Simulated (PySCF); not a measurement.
Gas-phase reaction: 3 i-Si4H10 → 4 c-Si3H6 + 6 H

Method: PySCF energies plus ideal-gas RRHO corrections (1 bar). † marks an energy on the PBE0/def2-TZVP geometry and frequencies; other levels use their own. CCSD(T) freezes the core. 6-31G* has spherical d functions here. Open shells (unrestricted): H (multiplicity 2); the rest are closed-shell singlets. B3LYP is the form with VWN-RPA correlation. c-Si3H6: computed as isolated molecules; such fragments, hydroxides, amides, oligomers or adducts are transient or little studied in the gas. CCSD(T) isn't extrapolated to the basis-set limit.

```
level              ΔH°(298 K), kJ
-----------------  --------------
B3LYP/6-31G*                 1920
B3LYP/def2-TZVP†             1916
BLYP/def2-TZVP†               ___
CCSD(T)/def2-SVP†             ___
HF/def2-TZVP†                 ___
M06-2X/def2-TZVP†             ___
PBE/def2-SVP                 1793
PBE/def2-TZVP†               1782
```

Fill in the missing entries.


- BLYP/def2-TZVP†, ΔH°(298 K), kJ: 1865
- CCSD(T)/def2-SVP†, ΔH°(298 K), kJ: 1882
- HF/def2-TZVP†, ΔH°(298 K), kJ: 1694
- M06-2X/def2-TZVP†, ΔH°(298 K), kJ: 1888
